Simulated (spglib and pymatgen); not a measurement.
Given:

```xyz
22
Lattice="0.0000 5.1189 5.1189 5.1189 0.0000 5.1189 5.1189 5.1189 0.0000" Properties=species:S:1:pos:R:3 pbc="T T T"
Ca     3.8391     6.3986     3.8391
Ca     6.3986     6.3986     6.3986
Ca     6.3986     3.8391     3.8391
Ca     3.8391     3.8391     6.3986
Ru     1.2797     3.8391     3.8391
Ru     3.8391     3.8391     1.2797
Ru     3.8391     1.2797     3.8391
Ru     1.2797     1.2797     1.2797
O      5.1189     5.1189     2.0013
O      2.5594     2.5594     4.5607
O      5.1189     5.1189     8.2365
O      2.5594     2.5594     0.5582
O      2.0013     5.1189     5.1189
O      4.5607     2.5594     2.5594
O      8.2365     5.1189     5.1189
O      0.5582     2.5594     2.5594
O      5.1189     2.0013     5.1189
O      2.5594     4.5607     2.5594
O      5.1189     8.2365     5.1189
O      2.5594     0.5582     2.5594
O      5.1189     5.1189     5.1189
O      7.6783     7.6783     7.6783
```

**Question.** Determine the space group and list the independent atoms.

**Answer.** Cubic, point group m-3m, Pearson symbol cF88; the primitive cell holds 22 atoms. Sites, in one of the equivalent choices of origin:

Space group Fd-3m, origin choice 1 (No. 227); a = 10.238 Å, b = 10.238 Å, c = 10.238 Å, α = 90.00°, β = 90.00°, γ = 90.00°

```tsv
atom	site	symmetry	x	y	z
Ca	16c	.-3m	0.1250	0.1250	0.1250
Ru	16d	.-3m	0.6250	0.6250	0.6250
O	48f	2.mm	0.0000	0.0000	0.3045
O	8a	-43m	0.0000	0.0000	0.0000
```

The structure is the DFT-relaxed one (GGA, GGA+U or r2SCAN) of Materials Project entry mp-554638. Analysis: spglib and pymatgen, 0.01 Å.
